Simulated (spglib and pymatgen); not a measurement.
**Rb2NaPdF6: a form to analyse**

Input:

```cif
data_F6NaPdRb2
_chemical_formula_sum 'Rb2 Na1 Pd1 F6'
_space_group_name_H-M_alt 'P 1'
_space_group_IT_number 1
_cell_length_a 6.18122
_cell_length_b 6.18122
_cell_length_c 6.18122
_cell_angle_alpha 60.000
_cell_angle_beta 60.000
_cell_angle_gamma 60.000
loop_
_space_group_symop_operation_xyz
  'x, y, z'
loop_
_atom_site_label
_atom_site_type_symbol
_atom_site_fract_x
_atom_site_fract_y
_atom_site_fract_z
_atom_site_occupancy
Rb1 Rb 0.25000 0.25000 0.25000 1
Rb2 Rb 0.75000 0.75000 0.75000 1
Na1 Na 0.50000 0.50000 0.50000 1
Pd1 Pd 0.00000 0.00000 0.00000 1
F1 F 0.23628 0.23628 0.76372 1
F2 F 0.76372 0.76372 0.23628 1
F3 F 0.76372 0.23628 0.23628 1
F4 F 0.23628 0.76372 0.76372 1
F5 F 0.23628 0.76372 0.23628 1
F6 F 0.76372 0.23628 0.76372 1
```

Question: Reduce this cell to its standard setting and name the space group.

Answer: Cubic, point group m-3m, Pearson symbol cF40; the primitive cell holds 10 atoms. Sites, in one of the equivalent choices of origin:

Space group Fm-3m (No. 225); a = 8.742 Å, b = 8.742 Å, c = 8.742 Å, α = 90.00°, β = 90.00°, γ = 90.00°

| atom | site | symmetry | x | y | z |
|---|---|---|---|---|---|
| Rb | 8c | -43m | 0.2500 | 0.2500 | 0.2500 |
| Na | 4b | m-3m | 0.5000 | 0.5000 | 0.5000 |
| Pd | 4a | m-3m | 0.0000 | 0.0000 | 0.0000 |
| F | 24e | 4m.m | 0.0000 | 0.0000 | 0.2363 |

Structure: Materials Project mp-1113670, relaxed with DFT. (spglib and pymatgen; tolerance 0.01 Å.)
